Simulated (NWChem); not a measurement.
# C$_{3}$H$_{6}$BCl; SMILES C=CB(C)Cl

```xyz
11

B     -0.2155     0.0159    -0.1015
Cl     0.4099     1.6680    -0.2886
C     -1.7694    -0.1644    -0.0608
H     -2.2161     0.2452    -0.9825
H     -2.1923     0.4342     0.7637
H     -2.1068    -1.2038     0.0563
C      0.8406    -1.1164     0.0064
C      0.5146    -2.4111     0.1511
H      1.9052    -0.8558    -0.0365
H      1.2698    -3.2013     0.2262
H     -0.5292    -2.7395     0.2010
```
Atoms are numbered in this order, from 1.

Results from NWChem. Pople sets run with spherical d functions. The geometry was optimised at PBE0/def2-SVP. Vzz is the largest principal value of the second derivative of the potential at the nucleus (NWChem prints the opposite sign); η is the asymmetry. Non-relativistic.

```csv
level,Vzz B1 (a.u.),η B1,Vzz Cl2 (a.u.),η Cl2
B3LYP/def2-SVP,0.412,0.71,1.761,0.75
B3LYP/6-31G*,0.406,0.71,1.827,0.71
PBE/def2-TZVP,0.426,0.74,1.840,0.86
PBE/6-31G*,0.372,0.73,1.820,0.76
```
